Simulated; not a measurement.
Relaxation path of Al(Me)2(NH3) (ligands placed rigidly round Al1: trigonal pyramidal). Method: PBE/def2-TZVP, unrestricted as run.

```xyz
13

Al     0.0172     0.0154     1.1770
C      1.7504     0.0154     0.0940
H      2.4017    -0.8259     0.3579
H      2.3399     0.9164     0.2875
H      1.6251    -0.0262    -0.9955
C     -0.8484     1.5147     0.0952
H     -1.8771     1.3118    -0.2259
H     -0.2871     1.7788    -0.8110
H     -0.8974     2.4354     0.6853
N     -0.9251    -1.6168    -0.0006
H     -1.5990    -1.1137    -0.5705
H     -1.4246    -2.3219     0.5302
H     -0.2757    -2.0834    -0.6236
```
Charge 0, spin multiplicity 2.

Energy above the end point at the optimiser's evaluations (trial steps that it rejected included):

(evaluation, kcal/mol): (1, 9.37); (3, 1.60); (4, 1.10); (6, 0.39); (8, 1.02); (10, 0.17); (11, 0.10); (13, 0.44); (15, 0.04); (17, 0.03); (18, 0.00); (20, 0.00)

Distances along the way (Å):

```json
[
 {"evaluation": "1", "Al1–N10": "2.22", "Al1–C2": "2.04", "Al1–C6": "2.04"},
 {"evaluation": "4", "Al1–N10": "2.14", "Al1–C2": "2.00", "Al1–C6": "2.01"},
 {"evaluation": "8", "Al1–N10": "2.13", "Al1–C2": "2.00", "Al1–C6": "2.00"},
 {"evaluation": "12", "Al1–N10": "2.12", "Al1–C2": "2.00", "Al1–C6": "2.00"},
 {"evaluation": "16", "Al1–N10": "2.12", "Al1–C2": "2.00", "Al1–C6": "2.00"},
 {"evaluation": "20", "Al1–N10": "2.12", "Al1–C2": "2.00", "Al1–C6": "2.00"}
]
```

Outcome: the intended bonds are there, in a shape that is pyramidal, angles summing to 315°; minimum (Cs). <S²> = 0.75.
